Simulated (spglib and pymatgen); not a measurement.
NiF$_{2}$: one structure

Space group Pnnm (No. 58); a = 4.585 Å, b = 4.676 Å, c = 3.080 Å, α = 90.00°, β = 90.00°, γ = 90.00°

```json
[
 {"atom": "Ni", "site": "2a", "symmetry": "..2/m", "x": "0.0000", "y": "0.0000", "z": "0.0000"},
 {"atom": "F", "site": "4g", "symmetry": "..m", "x": "0.2879", "y": "0.3192", "z": "0.0000"}
]
```

Q: Which lines does a powder of this crystal give with Cu Kα radiation (λ = 1.54184 Å)?

A: Simulated powder pattern, Cu Kα, λ = 1.54184 Å (kinematic, ideal powder, no thermal factors, no anomalous dispersion; the 30 strongest lines at most, above 1 %, up to 2θ = 90°):

```json
[
 {"2θ (°)": "27.24", "d (Å)": "3.274", "I/Imax (%)": "100", "hkl": "(110)"},
 {"2θ (°)": "34.88", "d (Å)": "2.572", "I/Imax (%)": "25", "hkl": "(011)"},
 {"2θ (°)": "35.10", "d (Å)": "2.556", "I/Imax (%)": "33", "hkl": "(101)"},
 {"2θ (°)": "38.50", "d (Å)": "2.338", "I/Imax (%)": "6.5", "hkl": "(020)"},
 {"2θ (°)": "39.30", "d (Å)": "2.292", "I/Imax (%)": "3.6", "hkl": "(200)"},
 {"2θ (°)": "40.20", "d (Å)": "2.243", "I/Imax (%)": "17", "hkl": "(111)"},
 {"2θ (°)": "43.44", "d (Å)": "2.083", "I/Imax (%)": "4.5", "hkl": "(120)"},
 {"2θ (°)": "43.99", "d (Å)": "2.058", "I/Imax (%)": "1.3", "hkl": "(210)"},
 {"2θ (°)": "53.08", "d (Å)": "1.725", "I/Imax (%)": "30", "hkl": "(121)"},
 {"2θ (°)": "53.55", "d (Å)": "1.711", "I/Imax (%)": "36", "hkl": "(211)"},
 {"2θ (°)": "56.19", "d (Å)": "1.637", "I/Imax (%)": "18", "hkl": "(220)"},
 {"2θ (°)": "60.09", "d (Å)": "1.540", "I/Imax (%)": "10", "hkl": "(002)"},
 {"2θ (°)": "62.98", "d (Å)": "1.476", "I/Imax (%)": "5.8", "hkl": "(130)"},
 {"2θ (°)": "64.10", "d (Å)": "1.453", "I/Imax (%)": "5.1", "hkl": "(310)"},
 {"2θ (°)": "67.19", "d (Å)": "1.393", "I/Imax (%)": "13", "hkl": "(112)"},
 {"2θ (°)": "67.33", "d (Å)": "1.391", "I/Imax (%)": "13", "hkl": "(031)"},
 {"2θ (°)": "68.54", "d (Å)": "1.369", "I/Imax (%)": "9.9", "hkl": "(301)"},
 {"2θ (°)": "71.86", "d (Å)": "1.314", "I/Imax (%)": "1.1", "hkl": "(311)"},
 {"2θ (°)": "73.67", "d (Å)": "1.286", "I/Imax (%)": "2.1", "hkl": "(022)"},
 {"2θ (°)": "74.19", "d (Å)": "1.278", "I/Imax (%)": "1.4", "hkl": "(202)"},
 {"2θ (°)": "80.83", "d (Å)": "1.189", "I/Imax (%)": "2.4", "hkl": "(231)"},
 {"2θ (°)": "81.47", "d (Å)": "1.181", "I/Imax (%)": "4.2", "hkl": "(321)"},
 {"2θ (°)": "82.51", "d (Å)": "1.169", "I/Imax (%)": "1.4", "hkl": "(040)"},
 {"2θ (°)": "84.53", "d (Å)": "1.146", "I/Imax (%)": "2.4", "hkl": "(400)"},
 {"2θ (°)": "86.84", "d (Å)": "1.122", "I/Imax (%)": "9.0", "hkl": "(222)"},
 {"2θ (°)": "89.89", "d (Å)": "1.091", "I/Imax (%)": "4.3", "hkl": "(330)"}
]
```

Coordinates from mp-556324 of the Materials Project (computed, not measured). By spglib and pymatgen, symprec 0.01 Å.
